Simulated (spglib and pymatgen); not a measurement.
Space group I4/mcm (No. 140); a = b = 7.683 Å, c = 5.424 Å, α = β = γ = 90.00°

```csv
atom,site,symmetry,x,y,z
Tl,8h,m.2m,0.1508,0.3492,0.0000
Au,4c,4/m..,0.0000,0.0000,0.0000
```

**Question.** Which reflections appear in the electron diffraction pattern down [101]?

**Answer.** one of each Friedel pair, out to 0.81 1/Å (kinematic intensities, thin crystal, no double diffraction; above 0.5 % of the strongest):

```tsv
hkl	g (1/Å)	d (Å)	I (%)
020	0.260	3.841	4.8
1 2 -1	0.345	2.902	100
1 -2 -1	0.345	2.902	100
2 0 -2	0.451	2.215	3.2
040	0.521	1.921	9.1
2 2 -2	0.521	1.919	33
2 -2 -2	0.521	1.919	33
1 4 -1	0.567	1.762	20
1 -4 -1	0.567	1.762	20
2 4 -2	0.689	1.451	32
2 -4 -2	0.689	1.451	32
3 2 -3	0.725	1.379	4.1
3 -2 -3	0.725	1.379	4.1
060	0.781	1.280	78
1 6 -1	0.813	1.230	8.6
1 -6 -1	0.813	1.230	8.6
```

Coordinates from mp-755435 of the Materials Project (computed, not measured). Analysis: spglib and pymatgen, 0.01 Å.
